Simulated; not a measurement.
# 2H-HfCl2 monolayer in a perpendicular field, part 2 of 2

What dipole does a perpendicular field induce in the 2H-HfCl2 monolayer, and does the gap follow? A positive field points along +c.

Plane-wave DFT, PBE-D3(BJ), built-in PAW (set soft_1); PAW set soft_1.

So far. Step 2 (Relaxing the slab): The lattice constant a goes from 3.561 to 3.318 Å.

## 3. Single point, field 0

A sawtooth potential applies the field, turning back in the middle of the vacuum. With the dipole correction the typed value is the field outside the slab. The induced dipole is small, so the SCF threshold is tight.

The cell differs from the one that the last finished run ended in (c 38.008 → 21.473 Å).

Input file input.yaml:

```yaml
crystal:
  lattice:
    - [3.3178938908, 0.0, 0.0]
    - [-1.6589469454, 2.8733803965, 0.0]
    - [0.0, 0.0, 21.4733121538]
  atoms:
    - { symbol: Cl, position: [0.3333333333, 0.6666666667, 0.4191249089] }
    - { symbol: Hf, position: [0.0, 0.0, 0.5] }
    - { symbol: Cl, position: [0.3333333333, 0.6666666667, 0.5808750911] }
kpoints:
  mp_grid: { grid: [18, 18, 1] }
  band_path:
    path: [[0, 0, 0], [0.5, 0, 0], [0.33333333, 0.33333333, 0], [0, 0, 0]]
    npoints: 16
hamiltonian:
  xc: pbe
  dispersion: d3bj
  pseudopotentials: { kind: paw, paw: { folder: soft_1 } }
scf:
  occupations: { method: fermi_dirac, width: 0.02585 }
  convergence: { dr2_threshold: 1.0e-10 }
efield:
  axis: 3
  dipole_correction: true
  ramp_position: 0.97
  ramp_width: 0.06
  amplitude: 0
output:
  dos: { projected: true, e_range: [-6, 5] }
  write_potential: true
  write_density: true
  volumetric_format: npy
  elf: true
```

Started as:

```
$ dft run input.yaml --threads 2 --pin off --max-ram 3072MiB --backend cpu --events-out ev --progress --plain --runs-dir out
```

Numbers of over 12 decimals in the logs are rounded to 6 here.

The log of the run:

```text
[...]
Crystal: 3 atoms, lattice volume = 204.717 Å³
Basis set: ecut = 420 eV, 4055 PW (Γ)
Bands: 24, of which v1, the nominal top of the filled ones, is band 20 counted from 1 (19 counted from 0)
Symmetry: 6 space group operations
k-points: 37 of 324 (time reversal used)
[...]
SCF iter   1: F=—  HF=-17886.702901 eV  |F-HF|=—  |Δ(HF+E_count)|=         —  Δρ=1.77e-2  dr2=1.20e0  ethr=2.94e-3  p=0.000 e·Å  D=4.36e-14 V/Å  ΔV_dip=-0.00 eV  dr2_dipole=7.48e-12  V_vac-E_F(+/−)=4.79/4.79 eV  ⟨swp⟩=1.0  Hψ=6180  notcnv=0
efield: sawtooth ramp at fractional position 0.9700 (set: `efield.ramp_position`, or a place that a band, a saddle search or an elastic batch's reference lends), width 0.0600; the density the first Hamiltonian is built on has a dipole p = 0.000 e·Å; the dipole correction subtracts the counter field D = 4.36e-14 V/Å, which shifts the + side's vacuum level by -0.00 eV against the − side's; the planar-averaged density in the ramp window peaks in size at 4.1e-6 e/Å³
[...]
SCF iter   2: F=—  HF=-17886.488115 eV  |F-HF|=—  |Δ(HF+E_count)|=   2.15e-1  Δρ=9.91e-3  dr2=4.54e-1  ethr=2.94e-3  p=0.000 e·Å  D=1.82e-6 V/Å  ΔV_dip=-0.00 eV  dr2_dipole=1.06e-11  V_vac-E_F(+/−)=2.60/2.60 eV  ⟨swp⟩=4.7  Hψ=2268  notcnv=0
[...]
SCF iter  12: F=-17886.397064 eV  HF=-17886.397064 eV  |F-HF|=2.55e-11  |Δ(HF+E_count)|=  1.46e-11  Δρ=5.41e-8  dr2=2.77e-12  ethr=1.00e-12  p=0.000 e·Å  D=9.45e-8 V/Å  ΔV_dip=-0.00 eV  dr2_dipole=1.94e-14  V_vac-E_F(+/−)=3.25/3.25 eV  ⟨swp⟩=3.9  Hψ=2775  notcnv=0
SCF 1 converged in 12 iterations: F = -17886.397064 eV  dr2 = 2.77e-12
[...]
NSCF: frozen V_eff on 49 k-points
efield: sawtooth ramp at fractional position 0.9700 (kept from the solve that this one continues, or follows in the run), width 0.0600; the density the first Hamiltonian is built on has a dipole p = 0.000 e·Å; the dipole correction subtracts the counter field D = 9.45e-8 V/Å, which shifts the + side's vacuum level by -0.00 eV against the − side's; the planar-averaged density in the ramp window peaks in size at 4.1e-6 e/Å³
WARN: The output density's exchange-correlation potential varies sharply where the density is thin. Do not read a vacuum level from v_tot or v_xc, or from such a field of the output density. On a cell that repeats whose density bears no net charge and no dipole along the vacuum's axis use v_es (v_loc + v_h of the components); under efield.dipole_correction with no amplitude use v_es + v_field, which holds any externa [...]
SCF converged after 12 iterations
Free energy (F): -17886.397064 eV
[...]
Internal energy: -17886.397064 eV  (E = F + TS)
E sigma→0 (E₀):  -17886.397064 eV
Fermi energy:    1.353139 eV
Dipole field:    D = -0.000000 V/Å  (p = -0.000000 e·Å, saw-weighted, corrected)
Work function:   Φ+ = 3.2468 eV   Φ− = 3.2468 eV
Levels:          The Fermi level and band energies are counted from a zero that moves with the ramp; work functions are not
[...]
--- Band table (eV; the first three rows and the last of 37) ---
  k-point 0: bands = [... 16 lower, -3.7420, -3.4900, -3.4900, -0.0223, 2.2514, 2.2514, 2.8007, 3.3112]
  k-point 1: bands = [... 16 lower, -3.7428, -3.5772, -3.5309, -0.0059, 2.1755, 2.2982, 2.9721, 3.2550]
  k-point 2: bands = [... 16 lower, -3.8122, -3.7469, -3.6450, 0.0248, 2.0200, 2.4427, 3.1693, 3.4067]
  k-point 36: bands = [... 16 lower, -5.4279, -5.2213, -4.7375, 0.8934, 3.2772, 3.5567, 3.8780, 5.2420]
```

Wall time 17 s (2 threads of Arm Neoverse V1, shared host); peak memory 0.5 GiB; 33 s of CPU time.

This step gave:

```
gap on the k-mesh                  : 0.9587 eV
dipole along the normal            : -1.02e-7 e·Å
gap along the path                 : 0.9588 eV
smallest direct gap along the path : 1.825 eV
ionisation energy, upper face      : 3.707 eV
electron affinity, upper face      : 2.748 eV
gap, the smaller of path and mesh  : 0.9587 eV
```

Running mean over a fixed 2.5 Å (it still follows the layers) of the planar mean; the ramp of the sawtooth is left out. Table of electron's electrostatic potential energy less the Fermi level by z:

| z (Å) | electron's electrostatic potential energy less the Fermi level (eV) |
| --- | --- |
| 3.0 | 3.25 |
| 3.5 | 3.25 |
| 4.0 | 3.25 |
| 4.5 | 3.25 |
| 5.0 | 3.25 |
| 5.5 | 3.24 |
| 6.0 | 3.23 |
| 6.5 | 3.16 |
| 7.0 | 2.79 |
| 7.5 | 1.18 |
| 8.0 | -1.21 |
| 8.5 | -3.27 |
| 9.0 | -5.38 |
| 9.5 | -7.96 |
| 10.0 | -9.36 |
| 10.5 | -9.04 |
| 11.0 | -9.07 |
| 11.5 | -9.33 |
| 12.0 | -7.84 |
| 12.5 | -5.24 |
| 13.0 | -3.17 |
| 13.5 | -1.08 |
| 14.0 | 1.30 |
| 14.5 | 2.82 |
| 15.0 | 3.17 |
| 15.5 | 3.23 |
| 16.0 | 3.24 |
| 16.5 | 3.25 |
| 17.0 | 3.25 |
| 17.5 | 3.25 |
| 18.0 | 3.25 |

The density of states has structure finer than the step of the table below, so its rows give means over 0.2 eV, whole bins alone (the curve runs from -6 to 1.58 eV). Peaks (eV: height): -5.92: 7.44, -5.12: 5.54, -1.34: 7.61, 0.56: 2.52.

Density of states against energy, zero at the Fermi level of the run, which the smearing sets inside the gap; means over each step:

energy (eV), density of states (states/eV a cell) and a bar:
```
     -5.8       4.44 ############################
     -5.6       3.50 ######################
     -5.4       3.62 #######################
     -5.2       4.73 ##############################
     -5.0       1.17 #######
     -4.8       0.17 #
     -4.6       0.00 
     -4.4       0.00 
     -4.2       0.00 
     -4.0       0.00 
     -3.8       0.00 
     -3.6       0.00 
     -3.4       0.00 
     -3.2       0.00 
     -3.0       0.00 
     -2.8       0.00 
     -2.6       0.00 
     -2.4       0.00 
     -2.2       0.00 
     -2.0       0.00 
     -1.8       0.99 ######
     -1.6       2.08 #############
     -1.4       4.00 #########################
     -1.2       0.98 ######
     -1.0       0.65 ####
     -0.8       0.48 ###
     -0.6       0.36 ##
     -0.4       0.02 
     -0.2       0.00 
      0.0       0.00 
      0.2       0.00 
      0.4       0.03 
      0.6       1.88 ############
      0.8       1.21 ########
      1.0       1.16 #######
      1.2       1.16 #######
      1.4       1.11 #######
```

Projected DOS per atom over height of the atomic layer and energy from the Fermi level. Layers: Cl Hf Cl from below.

Values in states/eV, 22 rows by 3 columns, each cell a mean:
```
0.09 0.92 0.09
0.10 0.90 0.10
0.14 1.04 0.14
0.06 0.41 0.06
0.00 0.00 0.00
0.00 0.00 0.00
0.01 0.28 0.01
0.03 0.54 0.03
0.19 2.43 0.19
0.11 1.55 0.11
0.00 0.02 0.00
0.00 0.00 0.00
0.00 0.00 0.00
0.00 0.00 0.00
0.00 0.00 0.00
0.00 0.00 0.00
0.00 0.00 0.00
0.00 0.00 0.00
0.12 0.03 0.12
1.59 0.32 1.59
1.64 0.25 1.64
2.27 0.43 2.27
```
Columns: height of the atomic layer (Å) from 9 to 12.5; rows upwards: energy from the Fermi level (eV) from -5.96 to 1.6.

The electronic bands at the labelled points (eV, zero at the Fermi level of the run, which the smearing sets inside the gap):

| point | band 17 | band 18 | band 19 | band 20 | band 21 | band 22 | band 23 | band 24 |
| --- | --- | --- | --- | --- | --- | --- | --- | --- |
| Γ | -5.10 | -4.84 | -4.84 | -1.38 | 0.90 | 0.90 | 1.45 | 1.96 |
| halfway | -5.81 | -5.45 | -5.14 | -1.50 | 0.83 | 1.85 | 1.93 | 2.63 |
| M | -6.01 | -5.94 | -5.25 | -1.80 | 2.01 | 2.41 | 2.99 | 3.94 |
| halfway | -6.34 | -6.03 | -5.99 | -1.20 | 2.17 | 2.40 | 3.12 | 3.13 |
| K | -6.78 | -6.57 | -6.09 | -0.46 | 1.92 | 2.20 | 2.52 | 3.89 |
| halfway | -6.22 | -5.48 | -5.43 | -1.36 | 0.64 | 2.19 | 2.50 | 2.58 |
| Γ | -5.10 | -4.84 | -4.84 | -1.38 | 0.90 | 0.90 | 1.45 | 1.96 |

ELF in the ca plane at fractional y = 0.667, with atoms of Cl within 0.2 Å of it. It is the smooth field of the valence electrons, not physical close to the nuclei.

Ten even steps from '0' (0.00) to '9' (0.88), each cell a mean:
```
00000000000000000112320133102221100000000000
00000000000000000001110134101110000000000000
00000000000000001356652122124665310000000000
00000000000000025799996211258999752000000000
00000000000000147998798411489889974100000000
00000000000000248996378511587369985200000000
00000000000000147997588511488579984100000000
00000000000000136899997311379999863100000000
00000000000000013578873122137887631000000000
```
Columns run along c (16.0 Å, from fractional 0.09 to 0.83 of the cell), rows up along a (3.3 Å). Atoms in or near the plane, at fractional coordinates: Cl at (0.42, 0.33), Cl at (0.58, 0.33).

Electrostatic potential energy in the ca plane at fractional y = 0.667, with atoms of Cl within 0.2 Å of it. With pseudopotentials it is smooth inside the atoms' cores, unlike the true potential.

Values in eV, 5 rows by 16 columns, each cell a mean:
```
  5   5   5   5   5   5   4   1  -8 -11   1   3   4   5   5   5
  5   5   5   5   5   4   2  -3  -5  -7  -3   1   4   5   5   5
  5   5   5   5   5   4 -10 -34  -4  -2 -29 -18   4   5   5   5
  5   5   5   5   5   4 -15 -39  -6  -2 -35 -23   4   5   5   5
  5   5   5   5   5   4  -1 -13  -4  -4 -11  -4   4   5   5   5
```
Columns run along c (16.0 Å, from fractional 0.09 to 0.83 of the cell; values clipped at the 3rd and 97th percentile), rows up along a (3.3 Å). Atoms in or near the plane, at fractional coordinates: Cl at (0.42, 0.33), Cl at (0.58, 0.33).

Valence density in the ca plane at fractional y = 0.667, with atoms of Cl within 0.2 Å of it. It is the smooth field of the valence electrons, not physical close to the nuclei.

Values in e/Å³, 5 rows by 16 columns, each cell a mean:
```
0.0 0.0 0.0 0.0 0.0 0.0 0.0 0.1 0.4 0.5 0.1 0.1 0.0 0.0 0.0 0.0
0.0 0.0 0.0 0.0 0.0 0.0 0.1 0.4 0.3 0.3 0.4 0.2 0.0 0.0 0.0 0.0
0.0 0.0 0.0 0.0 0.0 0.0 0.7 1.4 0.4 0.3 1.3 1.0 0.0 0.0 0.0 0.0
0.0 0.0 0.0 0.0 0.0 0.0 0.9 1.4 0.5 0.3 1.3 1.1 0.1 0.0 0.0 0.0
0.0 0.0 0.0 0.0 0.0 0.0 0.3 0.8 0.3 0.3 0.7 0.4 0.0 0.0 0.0 0.0
```
Columns run along c (16.0 Å, from fractional 0.09 to 0.83 of the cell), rows up along a (3.3 Å). Atoms in or near the plane, at fractional coordinates: Cl at (0.42, 0.33), Cl at (0.58, 0.33).

The gap is 0.96 eV, with the valence edge 3.71 eV and the conduction edge 2.75 eV under the upper vacuum level. Spin-orbit coupling, left out in this run, matters for the bands of elements this heavy.

## 4. Atoms held, field 0.1 V/Å

input.yaml: that of step 3 with these lines changed.

```diff
@@ -24,7 +24,6 @@
   dipole_correction: true
-  ramp_position: 0.97
-  ramp_width: 0.06
-  amplitude: 0
+  ramp_position: 0.9404
+  ramp_width: 0.1192
+  amplitude: 0.1
 output:
-  dos: { projected: true, e_range: [-6, 5] }
   write_potential: true
@@ -32,2 +31 @@
   volumetric_format: npy
-  elf: true
```

The log of the run:

```text
[...]
Crystal: 3 atoms, lattice volume = 204.717 Å³
Basis set: ecut = 420 eV, 4055 PW (Γ)
Bands: 24, of which v1, the nominal top of the filled ones, is band 20 counted from 1 (19 counted from 0)
Symmetry: 6 space group operations
k-points: 37 of 324 (time reversal used)
[...]
--- Band table (eV; the first three rows and the last of 37) ---
  k-point 0: bands = [... 16 lower, -3.7439, -3.4890, -3.4890, -0.0229, 2.2509, 2.2509, 2.7974, 3.3107]
  k-point 1: bands = [... 16 lower, -3.7450, -3.5766, -3.5297, -0.0065, 2.1748, 2.2977, 2.9674, 3.2542]
  k-point 2: bands = [... 16 lower, -3.8119, -3.7509, -3.6420, 0.0243, 2.0192, 2.4422, 3.1658, 3.4012]
  k-point 36: bands = [... 16 lower, -5.4292, -5.2213, -4.7371, 0.8929, 3.2766, 3.5562, 3.8774, 5.2415]
[key lines of the parts left out:]
SCF converged after 12 iterations
Free energy (F): -17886.398360 eV
Fermi energy:    1.352412 eV
Dipole field:    D = 0.022919 V/Å  (p = 0.025929 e·Å, saw-weighted, corrected)
```

The job ended after 17 s (2 threads; peak memory 0.47 GiB; 34 s of CPU time).

The dipole is 0.0259 e·Å, and the gap 0.958 eV.

## 5. Single point, field -0.1 V/Å

input.yaml: that of step 4 with these lines changed.

```diff
@@ -26,3 +26,3 @@
   ramp_width: 0.1192
-  amplitude: 0.1
+  amplitude: -0.1
 output:
```

The log of the run:

```text
[...]
Crystal: 3 atoms, lattice volume = 204.717 Å³
Basis set: ecut = 420 eV, 4055 PW (Γ)
Bands: 24, of which v1, the nominal top of the filled ones, is band 20 counted from 1 (19 counted from 0)
Symmetry: 6 space group operations
k-points: 37 of 324 (time reversal used)
[...]
--- Band table (eV; the first three rows and the last of 37) ---
  k-point 0: bands = [... 16 lower, -3.7439, -3.4890, -3.4890, -0.0229, 2.2509, 2.2509, 2.7973, 3.3107]
  k-point 1: bands = [... 16 lower, -3.7450, -3.5766, -3.5297, -0.0065, 2.1748, 2.2977, 2.9674, 3.2542]
  k-point 2: bands = [... 16 lower, -3.8119, -3.7509, -3.6420, 0.0243, 2.0192, 2.4422, 3.1658, 3.4012]
  k-point 36: bands = [... 16 lower, -5.4292, -5.2213, -4.7371, 0.8929, 3.2766, 3.5562, 3.8774, 5.2415]
[key lines of the parts left out:]
SCF converged after 12 iterations
Free energy (F): -17886.398360 eV
Fermi energy:    1.352411 eV
Dipole field:    D = -0.022919 V/Å  (p = -0.025929 e·Å, saw-weighted, corrected)
```

It took 17 s on 2 threads; peak memory 0.47 GiB; 34 s of CPU time.

The dipole is -0.0259 e·Å, and the gap 0.958 eV.

## 6. Response, atoms held

This step: plane-wave DFT, PBE-D3(BJ), built-in PAW (set soft_1); response to a field along the normal, atoms held; PAW set soft_1.

The dipoles give the slope, and the difference of two potentials shows where the field is screened.

This step gave:

* equivalent conductor thickness p/(ε₀AE): 4.922 Å
* distance between the outer atoms: 3.473 Å

Dipole of the cell against applied field:

| applied field (V/Å) | dipole of the cell (e·Å) |
| --- | --- |
| -0.1000 | -0.0259 |
| 0.0000 | -1.0e-7 |
| 0.1000 | 0.0259 |

Local field over the applied field, running mean. From the potentials at -0.1 and 0.1 V/Å; running mean over 2.5 Å. Local field over applied field against z:

| z (Å) | local field over applied field |
| --- | --- |
| 4.03 | 1.000 |
| 4.32 | 0.999 |
| 4.77 | 0.998 |
| 5.07 | 0.997 |
| 5.52 | 0.992 |
| 5.82 | 0.985 |
| 6.26 | 0.964 |
| 6.56 | 0.935 |
| 6.86 | 0.889 |
| 7.31 | 0.777 |
| 7.61 | 0.683 |
| 8.05 | 0.529 |
| 8.35 | 0.427 |
| 8.80 | 0.294 |
| 9.10 | 0.223 |
| 9.39 | 0.168 |
| 9.84 | 0.125 |
| 10.14 | 0.120 |
| 10.59 | 0.125 |
| 10.89 | 0.125 |
| 11.33 | 0.120 |
| 11.63 | 0.125 |
| 12.08 | 0.168 |
| 12.38 | 0.223 |
| 12.68 | 0.294 |
| 13.12 | 0.427 |
| 13.42 | 0.529 |
| 13.87 | 0.683 |
| 14.17 | 0.777 |
| 14.61 | 0.889 |
| 14.91 | 0.935 |
| 15.21 | 0.964 |
| 15.66 | 0.985 |
| 15.96 | 0.992 |
| 16.40 | 0.997 |
| 16.70 | 0.998 |
| 17.15 | 0.999 |
| 17.45 | 1.000 |

Electrons, planar mean, per unit field. Induced electron density against z:

| z (Å) | induced electron density (e/Å³ per V/Å) |
| --- | --- |
| 4.03 | 1.9e-6 |
| 4.32 | 3.4e-6 |
| 4.77 | 8.0e-6 |
| 5.07 | 1.4e-5 |
| 5.52 | 3.6e-5 |
| 5.82 | 6.5e-5 |
| 6.26 | 1.6e-4 |
| 6.56 | 3.0e-4 |
| 6.86 | 5.4e-4 |
| 7.31 | 0.00130 |
| 7.61 | 0.00219 |
| 8.05 | 0.00360 |
| 8.35 | 0.00331 |
| 8.80 | 0.00150 |
| 9.10 | 8.5e-4 |
| 9.39 | -4.8e-5 |
| 9.84 | -8.9e-4 |
| 10.14 | 9.4e-5 |
| 10.59 | 6.4e-4 |
| 10.89 | -6.4e-4 |
| 11.33 | -9.3e-5 |
| 11.63 | 8.9e-4 |
| 12.08 | 4.8e-5 |
| 12.38 | -8.5e-4 |
| 12.68 | -0.00150 |
| 13.12 | -0.00331 |
| 13.42 | -0.00360 |
| 13.87 | -0.00219 |
| 14.17 | -0.00130 |
| 14.61 | -5.4e-4 |
| 14.91 | -3.0e-4 |
| 15.21 | -1.6e-4 |
| 15.66 | -6.5e-5 |
| 15.96 | -3.6e-5 |
| 16.40 | -1.4e-5 |
| 16.70 | -8.0e-6 |
| 17.15 | -3.4e-6 |
| 17.45 | -1.9e-6 |

The smaller of the gaps on the path and on the k-mesh, counted as 0 under 0.03 eV. The gap stays at 0.958 eV for applied field from -0.1 to 0.1 V/Å.

By hand: between -0.1 and 0.1 V/Å the dipole changes by 0.05186 e·Å, a slope of 0.2593 e·Å²/V. A perfect conductor of thickness t has p = ε₀AEt, so t = 180.95 × 0.2593 / 9.534 = 4.92 Å (e/ε₀ = 180.95 V·Å, A in Å²).

The induced dipole is that of a conductor 4.92 Å thick.

## 7. What came out

```yaml
gap_without_field: 0.959 eV
ionisation_energy_upper_face: 3.71 eV
electron_affinity_upper_face: 2.75 eV
equivalent_conductor_thickness_atoms_held: 4.92 Å
```

What this shows: The induced dipole equals that of a perfect conductor 4.92 Å thick, while the outer atoms lie 3.47 Å apart; an out-of-plane ε follows only once a thickness t is chosen, by 1 − 1/ε = 4.92 Å / t. The gap stays within 0.01 eV of 0.96 eV over the fields run, up to 0.1 V/Å in size. Semilocal functionals give gaps that are too small, and excitons are not included. Spin-orbit coupling is left out, which matters for the bands of elements this heavy.

[Logs are printed without paths, hosts, clocks, repeated set-up lines and the standing remarks that a program may print on its own settings, such as how far it seeks lower states.]

[Hosts, paths, dates, database ids (printed as entryN), source tags and the programs' standing remarks are cut or masked in the printed files.]

[Maps of the electrostatic potential energy from the program leave out the sawtooth potential of an applied field or a dipole correction, so their vacuum need not be flat; planar profiles and work functions include it.]

[The density of states shown here was stored with 400 of the rows of the run's finer table, so its peaks can read low, often by over a quarter, or be missed, and its means over a window can be off by a tenth or more.]
